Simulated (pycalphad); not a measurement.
Phase fractions of Al-14.17Sn (at.%)

CALPHAD calculation (pycalphad, COST 507 light-alloy database (1999)), 1 atm. The data set is of 1999 and partly superseded. Amounts are mole fractions of atoms.

```json
[
 {"T (°C)": "627", "liquid": "1.000", "fcc": "-", "bct (Sn)": "-"},
 {"T (°C)": "577", "liquid": "0.305", "fcc": "0.695", "bct (Sn)": "-"},
 {"T (°C)": "527", "liquid": "0.210", "fcc": "0.790", "bct (Sn)": "-"},
 {"T (°C)": "477", "liquid": "0.181", "fcc": "0.819", "bct (Sn)": "-"},
 {"T (°C)": "427", "liquid": "0.165", "fcc": "0.835", "bct (Sn)": "-"},
 {"T (°C)": "377", "liquid": "0.156", "fcc": "0.844", "bct (Sn)": "-"},
 {"T (°C)": "327", "liquid": "0.150", "fcc": "0.850", "bct (Sn)": "-"},
 {"T (°C)": "277", "liquid": "0.147", "fcc": "0.853", "bct (Sn)": "-"},
 {"T (°C)": "227", "liquid": "-", "fcc": "0.857", "bct (Sn)": "0.143"},
 {"T (°C)": "177", "liquid": "-", "fcc": "0.858", "bct (Sn)": "0.142"},
 {"T (°C)": "127", "liquid": "-", "fcc": "0.858", "bct (Sn)": "0.142"},
 {"T (°C)": "77", "liquid": "-", "fcc": "0.858", "bct (Sn)": "0.142"}
]
```
